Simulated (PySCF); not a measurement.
Gas-phase reaction: WO2F2 + 4 SF5 + F2O ⇌ WO3 + 4 SF6

Computed with PySCF and rigid-rotor harmonic-oscillator thermochemistry at 1 bar. † marks an energy on the PBE0/def2-TZVP geometry and frequencies. MP2 and CCSD(T) freeze the core. Open shells (unrestricted): SF5 (multiplicity 2); the rest are closed-shell singlets. B3LYP is the form with VWN-RPA correlation. W: scalar-relativistic def2 core potential, no spin-orbit coupling. WO2F2: computed as isolated molecules; such fragments, hydroxides, amides, oligomers or adducts are transient or little studied in the gas. MP2 isn't extrapolated to the basis-set limit; its ΔH°(298 K) is -804.9 kJ in def2-SVP and -890.3 kJ in def2-TZVPP. CCSD(T) isn't extrapolated to the basis-set limit. The harmonic model lacks anharmonicity and excited electronic states, which grow with temperature; levels with a mode under 35 cm⁻¹ are left out. Warning, large T1 diagnostic: WO2F2, WO3 (CCSD(T)/def2-SVP†).

ΔH° and ΔS° at 298 K: B3LYP/def2-TZVP† -600 kJ, -343 J/K; BLYP/def2-TZVP† -458 kJ, -343 J/K; CCSD(T)/def2-SVP† -720 kJ, -343 J/K; HF/def2-TZVP† -715 kJ, -343 J/K; MP2/def2-SVP† -805 kJ, -343 J/K.

With the heat capacities included, give log10 K (1 bar) at 500, 1000, 1800, 2000, 2500 K from B3LYP/def2-TZVP†, BLYP/def2-TZVP†, CCSD(T)/def2-SVP†, HF/def2-TZVP†, MP2/def2-SVP†.


```
T (K)  B3LYP/def2-TZVP†  BLYP/def2-TZVP†  CCSD(T)/def2-SVP†  HF/def2-TZVP†  MP2/def2-SVP†
-----  ----------------  ---------------  -----------------  -------------  -------------
500                44.6             29.7               57.1           56.7           66.0
1000               13.0              5.6               19.3           19.1           23.7
1800               -0.9             -5.0                2.6            2.5            5.1
2000               -2.6             -6.3                0.5            0.4            2.8
2500               -5.6             -8.6               -3.1           -3.2           -1.4
```
